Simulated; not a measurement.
# Optical response of GdB2Ir2

What colour and refractive index does GdB2Ir2 have at this level of theory?

Method: DFT, PBE, plane-wave PAW, default files, scalar-relativistic, independent-particle optical response without local fields.

## Step 1: Set-up

The structure is orthorhombic, space group Fddd (No. 70). The conventional cell has a = 5.830 Å, b = 9.275 Å, c = 10.772 Å, α = 90.00°, β = 90.00°, γ = 90.00°. Ir has 4 B at 2.07 to 2.17 Å and 3 Ir at 2.74 to 2.75 Å and 4 Gd at 3.04 to 3.22 Å nearest. Gd has 10 B at 2.96 to 3.36 Å and 8 Ir at 3.04 to 3.22 Å nearest. Nearest to B lie 4 Ir at 2.07 to 2.17 Å and 5 Gd at 2.96 to 3.36 Å and 5 B at 3.18 to 3.36 Å. Farther neighbours are not listed.

## Step 2: Ground state and bands

First the ground state: is it a metal or has it a gap?

This step: DFT, PBE, plane-wave PAW, default files, scalar-relativistic, ground state.

File input.yaml:

```yaml
crystal:
  lattice:
    - [0.0, 4.6375, 5.386]
    - [2.915, 0.0, 5.386]
    - [2.915, 4.6375, 0.0]
  atoms:
    - { symbol: Ir, position: [0.12213, 0.12213, 0.37787], spin: 0.6 }
    - { symbol: Ir, position: [0.37787, 0.37787, 0.12213], spin: 0.6 }
    - { symbol: Ir, position: [0.12787, 0.12787, 0.87213], spin: 0.6 }
    - { symbol: Ir, position: [0.87213, 0.87213, 0.12787], spin: 0.6 }
    - { symbol: Gd, position: [0.75, 0.75, 0.75], spin: 7.0 }
    - { symbol: Gd, position: [0.5, 0.5, 0.5], spin: 7.0 }
    - { symbol: B, position: [0.069, 0.431, 0.069] }
    - { symbol: B, position: [0.431, 0.069, 0.431] }
    - { symbol: B, position: [0.181, 0.819, 0.181] }
    - { symbol: B, position: [0.819, 0.181, 0.819] }
magnetization:
  spin_polarized: true
kpoints:
  mp_grid: { grid: [5, 5, 5] }
  band_path:
    path:
      - [[0.0, 0.0, 0.0], [0.5, 0.0, 0.5], [1.0, 0.5, 0.5], [0.5, 0.5, 0.0], [0.0, 0.0, 0.0], [0.0, 0.42200473, 0.42200473], [0.5, 0.22445371, 0.72445371], [0.5, 0.0, 0.5]]
      - [[1.0, 0.5, 0.5], [1.0, 0.57799527, 0.57799527]]
      - [[0.0, 0.42200473, 0.42200473], [0.5, 0.77554629, 0.27554629], [0.5, 0.5, 0.0]]
      - [[0.5, 0.5, 0.5], [0.0, 0.0, 0.0]]
    npoints: 5
scf:
  occupations: { method: fermi_dirac, width: 0.05 }
  n_extra_bands: 23
hamiltonian:
  xc: pbe
  pseudopotentials: { kind: paw }
output:
  forces: true
  stress: true
  populations: true
  write_bands: true
```

On the command line:

```console
$ dft run input.yaml --threads 4 --pin off --max-ram 8192MiB --backend cpu --events-out ev --progress --plain --runs-dir out
```

Numbers of over 12 decimals in the logs are rounded to 6 here.

What it wrote:

```text
Gd: projections on atomic orbitals take those of the free atom [Kr 4d10] 4f7 5s2 5p6 5d1 6s2, of charge +0.00 (hamiltonian.pseudopotentials.projection_atoms); the dataset's partial waves leave at most 2.5e-4 of an orbital's norm unspanned inside its sphere
scf.n_extra_bands = 23 over 58 filled bands (N_el = 116.0): the run solves 81 bands
Engine: dft, x86_64-unknown-linux-gnu
Pseudopotentials: kind: paw
Pseudopotential: Ir, paw, valence charge 17, recommended cutoff 420 eV (normal), Ir.paw
Pseudopotential: Gd, paw, valence charge 18, recommended cutoff 420 eV (normal), Gd.paw
Pseudopotential: B, paw, valence charge 3, recommended cutoff 420 eV (normal), B.paw
Functional definition: PBE
  parameter kappa = 0.804
  parameter beta = 0.066725
  exchange = pbe_x(kappa = kappa, mu = beta*pi^2/3)
  correlation = pbe_c(beta = beta)
Crystal: 10 atoms, lattice volume = 145.619 Å³
Basis set: ecut = 420 eV, 2869 PW (Γ), exchange–correlation on 96×90×80 points (8 copies of the dense FFT grid, shifted against one another)
Bands: 81, of which v1, the nominal top of the filled ones, is band 58 counted from 1 (57 counted from 0)
Symmetry: 8 space group operations
Space group: Fddd (ITA 70), of the structure as read, at distance tolerance 5.3e-5 Å
Magnetic group: BNS 70.527 (UNI 625), of the structure as read, at distance tolerance 5.3e-5 Å
k-points: 27 of 125
Non-local potential: Ir, projectors of the file, l = 0: 3, l = 1: 2, l = 2: 2, l = 3: 1
Non-local potential: Gd, projectors of the file, l = 0: 3, l = 1: 2, l = 2: 2, l = 3: 3
Non-local potential: B, projectors of the file, l = 0: 2, l = 1: 2, l = 2: 1
PAW form: soft (Blöchl's): semilocal exchange-correlation on the pseudo side does not see the compensation charge
PAW one-centre angular grid: Ir, 590 points (default); XC on 64 Gauss nodes
PAW one-centre angular grid: Gd, 590 points (default); XC on 64 Gauss nodes
PAW one-centre angular grid: B, 110 points (default); XC on 64 Gauss nodes
Initial density: superposition of atomic densities (chi_scale 0.1, normalization cell, long waves kept (reshape's long-wave potential 0.00 eV rms))
Starting moments: Σ|m| = 16.4 μB on 6 of 10 sites
Initial wavefunctions: pseudopotential atomic-orbital guess
Functional: x = pbe(κ = 0.804, μ = 0.219515), c = pbe(β = 0.066725)
SCF iter   1: F=—  HF=-67042.559969 eV  |F-HF|=—  |Δ(HF+E_count)|=         —  Δρ=6.55e-2 (↑6.55e-2 ↓4.11e-2)  dr2=2.18e1  dr2_m=5.22e-1  M=14.098 μB ∫|m|=14.220 μB  β_m=0.30  ethr=3.10e-3  ⟨swp⟩=6.0  Hψ=14529  notcnv=0  defer=71
Mixer restart at iter 1: flushing history
preconditioner: auto → Kerker (q_TF=auto, 2.627 Å⁻¹)  [metal: Δε(μ)=0.012 eV  Ē_g=9.567 eV  σ=0.050 eV  W_gap=0.06  n_scr=44 (ndim 8)  ℏωp=27.5 eV  f_vac=0.000  D(μ)=9.72/eV (n_scr^D=102)]
spin=Collinear: Kerker preconditioning applied to the charge; magnetization (m = ρ↑ − ρ↓) channel mixes plain (no charge-response kernel on spin).
SCF iter   2: F=—  HF=-67037.317216 eV  |F-HF|=—  |Δ(HF+E_count)|=    5.24e0  Δρ=3.94e-2 (↑3.94e-2 ↓2.51e-2)  dr2=6.91e0  dr2_m=2.84e-1  M=14.028 μB ∫|m|=14.151 μB  β_m=0.49  ethr=3.10e-3  ⟨swp⟩=2.2  Hψ=7590  notcnv=0  defer=449
SCF iter   3: F=—  HF=-67035.576078 eV  |F-HF|=—  |Δ(HF+E_count)|=    1.74e0  Δρ=1.19e-2 (↑7.67e-3 ↓1.19e-2)  dr2=3.47e-1  dr2_m=5.90e-2  M=13.907 μB ∫|m|=14.019 μB  β_m=0.64  ethr=3.10e-3  ⟨swp⟩=2.4  Hψ=7363  notcnv=0  defer=448
SCF iter   4: F=—  HF=-67036.423525 eV  |F-HF|=—  |Δ(HF+E_count)|=   8.47e-1  Δρ=9.96e-3 (↑3.65e-3 ↓9.96e-3)  dr2=3.68e-1  dr2_m=2.49e-2  M=13.963 μB ∫|m|=14.059 μB  β_m=0.82  ethr=2.99e-4  ⟨swp⟩=2.9  Hψ=7583  notcnv=0  defer=455
SCF iter   5: F=—  HF=-67036.709595 eV  |F-HF|=—  |Δ(HF+E_count)|=   2.86e-1  Δρ=3.52e-3 (↑2.34e-3 ↓3.52e-3)  dr2=4.46e-2  dr2_m=4.77e-3  M=14.099 μB ∫|m|=14.178 μB  β_m=0.91  ethr=2.99e-4  ⟨swp⟩=3.0  Hψ=7929  notcnv=0  defer=455
SCF iter   6: F=—  HF=-67036.718687 eV  |F-HF|=—  |Δ(HF+E_count)|=   9.09e-3  Δρ=7.08e-4 (↑6.91e-4 ↓7.08e-4)  dr2=2.60e-3  dr2_m=9.14e-5  M=14.191 μB ∫|m|=14.275 μB  β_m=0.93  ethr=3.84e-5  ⟨swp⟩=2.1  Hψ=8047  notcnv=0  defer=452
SCF iter   7: F=—  HF=-67036.722058 eV  |F-HF|=—  |Δ(HF+E_count)|=   3.37e-3  Δρ=2.62e-4 (↑2.62e-4 ↓2.47e-4)  dr2=3.69e-4  dr2_m=2.20e-5  M=14.197 μB ∫|m|=14.285 μB  β_m=0.97  ethr=2.24e-6  ⟨swp⟩=2.0  Hψ=7123  notcnv=0  defer=452
SCF iter   8: F=—  HF=-67036.722218 eV  |F-HF|=—  |Δ(HF+E_count)|=   1.60e-4  Δρ=6.77e-5 (↑5.32e-5 ↓6.77e-5)  dr2=2.93e-5  dr2_m=1.40e-6  M=14.196 μB ∫|m|=14.286 μB  β_m=0.98  ethr=3.18e-7  ⟨swp⟩=2.0  Hψ=6848  notcnv=0  defer=452
SCF iter   9: F=—  HF=-67036.722226 eV  |F-HF|=—  |Δ(HF+E_count)|=   8.36e-6  Δρ=1.44e-5 (↑1.44e-5 ↓1.22e-5)  dr2=7.74e-7  dr2_m=7.97e-8  M=14.200 μB ∫|m|=14.290 μB  β_m=0.99  ethr=2.53e-8  ⟨swp⟩=2.0  Hψ=7209  notcnv=0  defer=452
SCF iter  10: F=—  HF=-67036.722227 eV  |F-HF|=—  |Δ(HF+E_count)|=   6.94e-7  Δρ=5.68e-6 (↑5.68e-6 ↓5.64e-6)  dr2=1.43e-7  dr2_m=1.11e-8  M=14.200 μB ∫|m|=14.291 μB  β_m=1.00  ethr=6.67e-10  ⟨swp⟩=2.0  Hψ=7145  notcnv=0  defer=452
SCF iter  11: F=—  HF=-67036.722227 eV  |F-HF|=—  |Δ(HF+E_count)|=   7.92e-8  Δρ=1.71e-6 (↑1.71e-6 ↓1.14e-6)  dr2=2.06e-8  dr2_m=3.57e-10  M=14.201 μB ∫|m|=14.291 μB  β_m=1.00  ethr=1.23e-10  ⟨swp⟩=2.0  Hψ=6766  notcnv=0  defer=452
SCF iter  12: F=-67036.722227 eV  HF=-67036.722227 eV  |F-HF|=1.29e-8  |Δ(HF+E_count)|=   1.75e-9  Δρ=1.99e-6 (↑6.56e-7 ↓1.99e-6)  dr2=1.14e-8  dr2_m=1.08e-9  M=14.201 μB ∫|m|=14.292 μB  ethr=1.77e-11  ⟨swp⟩=9.0  Hψ=17702  notcnv=0
SCF 1 converged in 12 iterations: F = -67036.722227 eV  dr2 = 1.14e-8
  greatest PAW one-centre occupation: 1.000 electrons in one spin orbital (limit 2), on the Ir atom at site 3 (counted from 0), in its partial waves of l = 0
NSCF: frozen V_eff on 59 k-points
SCF converged after 12 iterations
Magnetization: 14.2007 μB (65.1004 up, 50.8996 down)
Absolute magnetization: 14.2937 μB (∫|ρ↑−ρ↓|, with the PAW one-centre terms)
Spin contamination: 0.0899 ħ² per cell (⟨S²⟩ above its minimum at these occupations)
Per-site moments (μB) at R_I (Å): [(0.003041, 0.851854), (0.003041, 0.851854), (0.003041, 0.851854), (0.003041, 0.851854), (6.942398, 1.220474), (6.942398, 1.220474), (-0.0052457, 0.851854), (-0.0052457, 0.851854), (-0.0052457, 0.851854), (-0.0052457, 0.851854)]
Free energy (F): -67036.722227 eV
Harris-Foulkes:  -67036.722227 eV  (|F-HF|=1.29e-8)
Internal energy: -67036.682847 eV  (E = F + TS)
E sigma→0 (E₀):  -67036.702537 eV
Entropy (-TS):   -0.039380 eV (-3.938 meV/atom)
Fermi energy:    17.634532 eV
--- Per-component energies (eV) ---
  E_band       = -626.814685
  E_kinetic    = 3489.303007
  E_local      = -10130.311335  (includes V_loc(G=0)·N_el)
  E_nonlocal   = 920.001875
  E_hartree    = 4053.257417
  E_xc         = -1669.770297
  E_vxc        = -1862.661067  (∫ρ·V_xc dr)
  E_paw        = -50109.403110  (= ΣΔE_a)
  E_vpaw       = -1149.662391  (= ΣTr[D̂ρ^β])
  E_aug_tail   = 0.000242  (compensation charges beyond the density's cutoff)
  E_ewald      = -13589.760646
  E_smearing   = -0.039380  (= −TS)
  E_closure    = 0.000000  (closes the sum)
  Σ components = -67036.722227   (vs F -67036.722227, Δ=0.00e0)
--- Forces (eV/Å), atoms counted from 1 ---
  atom   1  Ir     0.00000000     0.00000000     0.02800332
  atom   2  Ir     0.00000000     0.00000000    -0.02800332
  atom   3  Ir     0.00000000     0.00000000    -0.02800332
  atom   4  Ir     0.00000000     0.00000000     0.02800332
  atom   5  Gd     0.00000000     0.00000000     0.00000000
  atom   6  Gd     0.00000000     0.00000000     0.00000000
  atom   7  B      0.00000000     0.03223344     0.00000000
  atom   8  B      0.00000000    -0.03223344     0.00000000
  atom   9  B      0.00000000    -0.03223344     0.00000000
  atom  10  B      0.00000000     0.03223344     0.00000000
  max |Σ_I F_I| component: 2.08e-17 eV/Å
--- Stress (GPa, compression-positive) ---
        5.021275       0.000000       0.000000
        0.000000       4.297163       0.000000
        0.000000       0.000000       3.822285
  P = ⅓ Tr σ = 4.3802 GPa (43.802 kbar)
--- Band table (eV; the first three rows and the last of 54) ---
  k-point 0 ↑: bands = [... 54 lower, 14.5061, 14.7964, 14.8252, 15.4818, 15.5010, 15.5282, 15.9704, 15.9829, ... 19 higher]
  k-point 1 ↑: bands = [... 54 lower, 14.4646, 14.5197, 14.6137, 15.1773, 15.2812, 15.3803, 15.5308, 15.5799, ... 19 higher]
  k-point 2 ↑: bands = [... 54 lower, 14.1626, 14.2474, 14.7535, 14.9107, 15.0163, 15.0457, 15.4373, 15.5014, ... 19 higher]
  k-point 26 ↓: bands = [... 54 lower, 18.1848, 18.1971, 18.2157, 18.2256, 18.2367, 18.2594, 18.3144, 18.3277, ... 19 higher]
--- Löwdin populations: 10 sites ---
  site symbol       q [e]    m [muB]
     0     Ir     16.3429     0.0049
     1     Ir     16.3429     0.0049
     2     Ir     16.3429     0.0049
     3     Ir     16.3429     0.0049
     4     Gd     17.5434     7.0998
     5     Gd     17.5434     7.0998
     6      B      3.7640    -0.0055
     7      B      3.7640    -0.0055
     8      B      3.7640    -0.0055
     9      B      3.7640    -0.0055
  spilling = 0.004188 (of n_electrons = 116.000000)
```

Wall time 53 s (4 threads of Intel Xeon at 2.50GHz (Skylake/Cascade Lake), shared host); peak memory 1 GiB.

This step gave:

- free energy: -67036.7222 eV
- Fermi energy: 17.63 eV
- magnetization: 14.20 μB
- absolute magnetization: 14.29 μB
- electrons: 116
- symmetry operations: 8
- pressure: 4.380 GPa
- volume: 145.6 Å³
- gap on the path: 0 eV

There are states at the Fermi level within the smearing, so the occupations stay smeared and the carriers get a Drude term. The cell is left with a pressure of 4.4 GPa and forces up to 0.03 eV/Å, as it stands unrelaxed at this level.

Both spins together. Electronic bands along the path, in eV, zero at the Fermi level; # counts the bands kept:

```tsv
point	#65	#66	#67	#68	#69	#70	#71	#72
Γ	-1.22	-1.07	-1.03	-0.81	-0.36	-0.32	-0.15	0.02
0.40 of the way	-0.79	-0.60	-0.31	-0.20	-0.15	-0.13	-0.08	0.15
Y	-1.20	-1.20	-0.51	-0.51	-0.30	-0.30	0.46	0.46
0.40 of the way	-0.95	-0.95	-0.37	-0.37	-0.20	-0.20	0.44	0.44
T	-1.84	-1.84	0.22	0.22	0.43	0.43	0.57	0.57
0.60 of the way	-1.83	-1.83	-0.22	-0.22	-0.21	-0.21	0.17	0.17
Z	-1.20	-1.20	-1.12	-1.12	-1.09	-1.09	0.12	0.12
0.40 of the way	-1.30	-1.21	-1.13	-0.97	-0.78	-0.70	-0.12	0.15
Γ	-1.22	-1.07	-1.03	-0.81	-0.36	-0.32	-0.15	0.02
0.60 of the way	-1.85	-1.79	-0.21	-0.13	0.35	0.48	0.52	0.56
X	-1.52	-1.46	-0.23	-0.22	0.36	0.42	0.48	0.57
0.40 of the way	-1.44	-1.42	-0.25	-0.12	0.29	0.45	0.46	0.56
A1	-0.96	-0.96	0.32	0.32	0.39	0.39	0.59	0.59
0.40 of the way	-1.04	-1.04	0.15	0.15	0.22	0.22	0.43	0.43
Y	-1.20	-1.20	-0.51	-0.51	-0.30	-0.30	0.46	0.46
jump to T	-1.84	-1.84	0.22	0.22	0.43	0.43	0.57	0.57
0.60 of the way	-1.70	-1.61	-0.03	0.14	0.36	0.39	0.47	0.57
X1	-1.52	-1.46	-0.23	-0.22	0.36	0.42	0.48	0.57
jump to X	-1.52	-1.46	-0.23	-0.22	0.36	0.42	0.48	0.57
0.40 of the way	-1.22	-1.19	-0.35	-0.22	0.35	0.40	0.47	0.57
A	-0.96	-0.96	0.32	0.32	0.39	0.39	0.59	0.59
0.40 of the way	-0.92	-0.92	-0.10	-0.10	-0.05	-0.05	0.24	0.24
Z	-1.20	-1.20	-1.12	-1.12	-1.09	-1.09	0.12	0.12
jump to L	-0.51	-0.35	-0.30	-0.12	0.29	0.42	0.42	0.44
0.40 of the way	-0.95	-0.93	0.04	0.10	0.24	0.33	0.37	0.41
Γ	-1.22	-1.07	-1.03	-0.81	-0.36	-0.32	-0.15	0.02
```

(Continued in part 2 of 2.)

[Logs are printed without paths, hosts, clocks, repeated set-up lines and the standing remarks that a program may print on its own settings, such as how far it seeks lower states.]

[Hosts, paths, dates, database ids (printed as entryN), source tags and the programs' standing remarks are cut or masked in the printed files.]
